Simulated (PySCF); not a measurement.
Gas-phase reaction: 2 GeH₄ + 2 GeCl₃ ⇌ 2 GeHCl₃ + Ge₂H₆

Method: PySCF energies plus ideal-gas RRHO corrections (1 bar). † marks an energy on the PBE0/def2-TZVP geometry and frequencies. MP2 freezes the core. Open shells (unrestricted): GeCl₃ (multiplicity 2); the rest are closed-shell singlets. Ge: all electrons, no relativistic terms. GeCl₃: computed as isolated molecules; such fragments, hydroxides, amides, oligomers or adducts are transient or little studied in the gas. MP2 isn't extrapolated to the basis-set limit.

ωB97M-V/def2-TZVP† gives ΔH°(298 K) = -248 kJ.

Question: What do BLYP/def2-TZVP†, MP2/def2-TZVPP†, LDA/def2-TZVP† give?

Answer: BLYP/def2-TZVP†: -178 kJ; MP2/def2-TZVPP†: -280 kJ; LDA/def2-TZVP†: -261 kJ. For scale, ΔH°(298 K) is -248 kJ at this level, -266 kJ at ωB97X-V/def2-TZVP†, and runs from -280 to -178 kJ over the 18 levels computed.
